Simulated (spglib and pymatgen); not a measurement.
Simulated powder pattern, Fe Kα, λ = 1.93735 Å (kinematic, ideal powder, no thermal factors, no anomalous dispersion; the 14 strongest lines at most, above 1 %, up to 2θ = 90°):

| 2θ (°) | I/Imax (%) |
|---|---|
| 23.97 | 35 |
| 26.73 | 23 |
| 30.05 | 41 |
| 32.34 | 26 |
| 40.36 | 40 |
| 43.87 | 100 |
| 45.57 | 45 |
| 55.07 | 12 |
| 55.31 | 22 |
| 62.47 | 24 |
| 67.68 | 16 |
| 75.82 | 12 |
| 77.05 | 13 |
| 81.85 | 34 |

Task: Pick the candidate that matches the pattern.
A. LiFePO4, Pnma (No. 62), a = 10.2362 Å, b = 5.9708 Å, c = 4.6549 Å, α = β = γ = 90.00°
B. LiFePO4, Cmcm (No. 63), a = 5.6159 Å, b = 8.3813 Å, c = 6.2391 Å, α = β = γ = 90.00°
C. LiCoPO4, Pnma (No. 62), a = 10.1969 Å, b = 6.0255 Å, c = 4.7628 Å, α = β = γ = 90.00°
D. LiMnPO4, Pnma (No. 62), a = 10.5942 Å, b = 6.1786 Å, c = 4.7920 Å, α = β = γ = 90.00°

Result: B, LiFePO4, Cmcm (No. 63), a = 5.6159 Å, b = 8.3813 Å, c = 6.2391 Å, α = β = γ = 90.00°

Other candidates: LiCoPO4, DFT-relaxed, Materials Project mp-18915; LiMnPO4, DFT-relaxed, Materials Project mp-18997; LiFePO4, DFT-relaxed, Materials Project mp-19017.

The structure is the DFT-relaxed one (GGA, GGA+U or r2SCAN) of Materials Project entry mp-18951. (spglib and pymatgen; tolerance 0.01 Å.)
